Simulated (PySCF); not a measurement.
Gas-phase reaction: 2 Cl₂ + C₄H₈ (cyclic) ⇌ 4 CH₂Cl

Method: PySCF energies plus ideal-gas RRHO corrections (1 bar). † marks an energy on the PBE0/def2-TZVP geometry and frequencies. Open shells (unrestricted): CH₂Cl (multiplicity 2); the rest are closed-shell singlets. B3LYP is the form with VWN-RPA correlation. CH₂Cl: computed as isolated molecules; such fragments, hydroxides, amides, oligomers or adducts are transient or little studied in the gas.

LDA/def2-TZVP† gives ΔH°(298 K) = 515 kJ.

Q: What do B3LYP/def2-TZVP†, BLYP/def2-TZVP†, HF/def2-TZVP† give?

A: B3LYP/def2-TZVP†: 373 kJ; BLYP/def2-TZVP†: 367 kJ; HF/def2-TZVP†: 180 kJ. For scale, ΔH°(298 K) is 515 kJ at this level, 433 kJ at ωB97M-V/def2-TZVP†, and runs from 159 to 749 kJ over the 19 levels computed.
